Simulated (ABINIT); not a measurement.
ABINIT 10.0.3, DFT, PBE, plane waves, JTH v2.0 PBE PAW: TlSiPt5 (from the phase in space group 123, mp-1025329) (SiPt5Tl), 7 atoms. Basis and mesh were picked for this test and aren't claimed converged.

* **cell**: 3.97, 3.97, 7.23 Å; 90, 90, 90°
* **task**: scf
* **ecut**: 15 Ha
* **pawecutdg**: 30 Ha
* **nband**: 40
* **k mesh (ngkpt)**: 4×4×4
* **shiftk**: 0×0×0
* **nstep**: 100
* **tolvrs**: 1e-09
* **occopt**: 7
* **tsmear**: 0.002 Ha
* **diemac**: 12
* **prtwf**: 0
* **prtden**: 0
* **iscf**: 17 (default)
* **npulayit**: 7 (default)
* **diemix**: 0.7 (default)
* **dielng**: 1.07748 (default)
* **kptopt**: 1 (default)
* **k-points after symmetry**: 18
* **bands**: 40
* **symmetry operations**: 16

One run each.

All on 2 ranks. Base settings, kept where nothing else is said: paral_kgb = 1, np_spkpt = 2, npband = 1, npfft = 1, bandpp = 40, wfoptalg = 114, rmm_diis = 0 (default), nline = 4 (default), istwfk = set by the k-point (default), tolrde = 0.005 (default). The settings tried:
- nline = 1
- bandpp = 20
- tolrde = 0.001
- paral_kgb = 0, wfoptalg = 10 (default)
- bandpp = 10
- rmm_diis = -1
- paral_kgb = 0, wfoptalg = 10 (default), nline = 2
- rmm_diis = 2
- nline = 2
- the base settings
- paral_kgb = 0, wfoptalg = 10 (default), rmm_diis = 1
- bandpp = 1, wfoptalg = 14
- bandpp = 2, wfoptalg = 14
- wfoptalg = 111, istwfk = *1

**Question.** Which settings need the fewest SCF iterations, which the most, and do any fail to converge?

**Answer.** Fewest SCF iterations, with those close behind: the base settings (11); tolrde = 0.001 (11); bandpp = 20 (13). Most among those that reach the base run's result: paral_kgb = 0, wfoptalg = 10 (default), rmm_diis = 1 (82); paral_kgb = 0, wfoptalg = 10 (default), nline = 2 (79); nline = 1 (75). All converged.

```tsv
setting	SCF iterations	end
the base settings	11	converged
tolrde = 0.001	11	converged
bandpp = 20	13	converged
bandpp = 10	16	converged
bandpp = 2, wfoptalg = 14	19	converged
bandpp = 1, wfoptalg = 14	21	converged
nline = 2	28	converged
wfoptalg = 111, istwfk = *1	35	converged
paral_kgb = 0, wfoptalg = 10 (default)	38	converged
rmm_diis = 2	50	converged
rmm_diis = -1	62	converged
nline = 1	75	converged
paral_kgb = 0, wfoptalg = 10 (default), nline = 2	79	converged
paral_kgb = 0, wfoptalg = 10 (default), rmm_diis = 1	82	converged
```

An iteration's cost differs between solvers, so these counts don't give the time.
